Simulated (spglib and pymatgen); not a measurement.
```cif
data_Eu2Sb2Zn
_chemical_formula_sum 'Eu2 Zn1 Sb2'
_space_group_name_H-M_alt 'P-6m2'
_space_group_IT_number 187
_space_group_name_Hall 'P -6 2'
_cell_length_a 4.67518
_cell_length_b 4.67518
_cell_length_c 8.13356
_cell_angle_alpha 90.000
_cell_angle_beta 90.000
_cell_angle_gamma 120.000
loop_
_atom_site_label
_atom_site_type_symbol
_atom_site_symmetry_multiplicity
_atom_site_Wyckoff_symbol
_atom_site_fract_x
_atom_site_fract_y
_atom_site_fract_z
_atom_site_occupancy
Eu1 Eu 2 i 0.66667 0.33333 0.22640 1
Zn1 Zn 1 b 0.00000 0.00000 0.50000 1
Sb1 Sb 1 a 0.00000 0.00000 0.00000 1
Sb2 Sb 1 d 0.33333 0.66667 0.50000 1
```

**Question.** Which lines does a powder of this crystal give with Co Kα radiation (λ = 1.79026 Å)?

**Answer.** Simulated powder pattern, Co Kα, λ = 1.79026 Å (kinematic, ideal powder, no thermal factors, no anomalous dispersion; the 30 strongest lines at most, above 1 %, up to 2θ = 90°):

```tsv
2θ (°)	d (Å)	I/Imax (%)	hkl
25.55	4.049	15	(1 0 -1 0)
28.60	3.625	26	(1 0 -1 1)
36.36	2.869	100	(1 0 -1 2)
38.56	2.711	2.9	(0003)
45.03	2.338	52	(1 1 -2 0)
46.82	2.253	7.5	(1 0 -1 3)
52.24	2.033	9.5	(0004)
52.48	2.024	2.3	(2 0 -2 0)
54.21	1.964	4.5	(2 0 -2 1)
59.02	1.817	1.7	(1 0 -1 4)
59.20	1.812	25	(2 0 -2 2)
60.74	1.770	4.7	(1 1 -2 3)
66.99	1.622	2.7	(2 0 -2 3)
71.39	1.534	23	(1 1 -2 4)
71.60	1.530	1.9	(2 1 -3 0)
72.74	1.509	5.4	(1 0 -1 5)
73.05	1.504	3.8	(2 1 -3 1)
77.36	1.432	24	(2 1 -3 2)
83.10	1.350	9.2	(3 0 -3 0)
84.39	1.333	3.0	(2 1 -3 3)
88.27	1.285	5.4	(1 0 -1 6)
89.81	1.268	3.4	(2 0 -2 5)
```

Structure: Materials Project mp-1225256, relaxed with DFT. By spglib and pymatgen, symprec 0.01 Å.
